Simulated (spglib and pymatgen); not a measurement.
Simulated powder pattern, Cu Kα1, λ = 1.54056 Å (kinematic, ideal powder, no thermal factors, no anomalous dispersion; the 14 strongest lines at most, above 1 %, up to 2θ = 90°):

| 2θ (°) | I/Imax (%) |
|---|---|
| 22.62 | 6.9 |
| 31.00 | 46 |
| 36.64 | 33 |
| 42.57 | 33 |
| 43.50 | 100 |
| 46.19 | 26 |
| 60.36 | 15 |
| 62.49 | 13 |
| 64.61 | 18 |
| 65.98 | 5.8 |
| 70.72 | 22 |
| 77.91 | 15 |
| 83.69 | 14 |
| 84.30 | 5.8 |

Q: To which candidate does the pattern belong?
A. TbCu2Ni3, P6/mmm (No. 191), a = b = 4.9008 Å, c = 3.9272 Å, α = β = 90.00°, γ = 120.00°
B. Tb(CuGe)2, I4/mmm (No. 139), a = b = 4.0321 Å, c = 10.2505 Å, α = β = γ = 90.00°
C. TbNiC2, Amm2 (No. 38), a = 3.6217 Å, b = 4.4841 Å, c = 5.9937 Å, α = β = γ = 90.00°
D. Tb2InNi2, Cmmm (No. 65), a = 3.8605 Å, b = 14.1971 Å, c = 3.7048 Å, α = β = γ = 90.00°

A: A, TbCu2Ni3, P6/mmm (No. 191), a = b = 4.9008 Å, c = 3.9272 Å, α = β = 90.00°, γ = 120.00°

Other candidates: TbNiC2, DFT-relaxed, Materials Project mp-3061; Tb2InNi2, DFT-relaxed, Materials Project mp-1068164; Tb(CuGe)2, DFT-relaxed, Materials Project mp-4521.

Structure: Materials Project mp-1217570, relaxed with DFT. (spglib and pymatgen; tolerance 0.01 Å.)
